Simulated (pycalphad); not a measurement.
Source of the numbers: pycalphad with the COST 507 light-alloy database (1999); pressure 1 atm. The data set is of 1999 and partly superseded. Phase fractions are per mole of atoms. Kinetics are ignored, which matters at the lower temperatures.

**Question.** Give the equilibrium state of Ti-7.8Nb (at.%) at 650 K.

**Answer.** HCP_A3, fraction 0.924, with 0.61 Nb at.%; BCC_A2, fraction 0.076, with 95.4 Nb at.%.

BCC_A2 is bcc; HCP_A3 is hcp.
